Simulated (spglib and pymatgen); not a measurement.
## RbV(CuS$_{2}$)$_{2}$ in Ama2

Space group Ama2 (No. 40); a = 7.4898 Å, b = 18.5544 Å, c = 5.4258 Å, α = 90.00°, β = 90.00°, γ = 90.00°

```csv
atom,site,symmetry,x,y,z
Rb,4b,m..,0.2500,0.1828,0.3585
V,4b,m..,0.2500,0.3939,0.1034
Cu,4a,..2,0.0000,0.0000,0.6188
Cu,4b,m..,0.7500,0.1040,0.1028
S,8c,1,0.0104,0.3942,0.3374
S,4b,m..,0.7500,0.0070,0.3702
S,4b,m..,0.7500,0.2004,0.3674
```

The cell is strained by -2 % along [111]; perpendicular directions and fractional coordinates are kept.

Problem. What space group results, and how do the sites split?

Solution. Triclinic, point group 1 (order 1, from 4), Pearson symbol aP16. (No energy is implied.) Sites in one of the equivalent settings:

Space group P1 (No. 1); a = 5.4184 Å, b = 7.4704 Å, c = 9.4978 Å, α = 89.22°, β = 73.97°, γ = 89.78°

```csv
atom,site,symmetry,x,y,z
Rb,1a,1,0.8243,0.2500,0.6344
Rb,1a,1,0.4587,0.7500,0.3656
V,1a,1,0.2906,0.2500,0.2121
V,1a,1,0.5027,0.7500,0.7879
Cu,1a,1,0.3812,0.5000,0.0000
Cu,1a,1,0.3812,0.0000,0.0000
Cu,1a,1,0.0012,0.7500,0.7919
Cu,1a,1,0.7932,0.2500,0.2081
S,1a,1,0.2684,0.9896,0.7884
S,1a,1,0.0568,0.0104,0.2116
S,1a,1,0.2684,0.5104,0.7884
S,1a,1,0.0568,0.4896,0.2116
S,1a,1,0.6228,0.2500,0.0139
S,1a,1,0.6368,0.7500,0.9861
S,1a,1,0.4322,0.2500,0.4008
S,1a,1,0.8330,0.7500,0.5992
```

Coordinates from mp-15998 of the Materials Project (computed, not measured). Analysis: spglib and pymatgen, 0.01 Å.
